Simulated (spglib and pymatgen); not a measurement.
```cif
data_As4Mo4O24Sr2
_chemical_formula_sum 'Sr2 Mo4 As4 O24'
_space_group_name_H-M_alt 'P21/c'
_space_group_IT_number 14
_space_group_name_Hall '-P 2ybc'
_cell_length_a 6.68220
_cell_length_b 7.03442
_cell_length_c 10.68259
_cell_angle_alpha 90.000
_cell_angle_beta 91.424
_cell_angle_gamma 90.000
loop_
_space_group_symop_operation_xyz
  'x, y, z'
  '-x, -y, -z'
  '-x, y+1/2, -z+1/2'
  'x, -y+1/2, z+1/2'
loop_
_atom_site_label
_atom_site_type_symbol
_atom_site_symmetry_multiplicity
_atom_site_Wyckoff_symbol
_atom_site_fract_x
_atom_site_fract_y
_atom_site_fract_z
_atom_site_occupancy
Sr1 Sr 2 d 0.50000 0.00000 0.50000 1
Mo1 Mo 4 e 0.75150 0.04760 0.16410 1
As1 As 4 e 0.25760 0.95840 0.15520 1
O1 O 4 e 0.27690 0.81430 0.02700 1
O2 O 4 e 0.45230 0.12020 0.16040 1
O3 O 4 e 0.03990 0.09090 0.14000 1
O4 O 4 e 0.74260 0.35320 0.19960 1
O5 O 4 e 0.28550 0.32360 0.40340 1
O6 O 4 e 0.24330 0.49340 0.17700 1
```

Task: Decompose the zone-centre vibrations into irreducible representations and say which are IR or Raman active.

Result: Point group 2/m, 34 atoms in the primitive cell, 102 modes. Γ = 24Ag + 24Bg + 27Au + 27Bu. Acoustic: Au + 2Bu. IR active: 26Au + 25Bu. Raman active: 24Ag + 24Bg. Silent: none. (Labels as in phonopy's character tables, standard setting.)

The structure is the DFT-relaxed one (GGA, GGA+U or r2SCAN) of Materials Project entry mp-541910. Worked out with spglib and pymatgen to 0.01 Å.
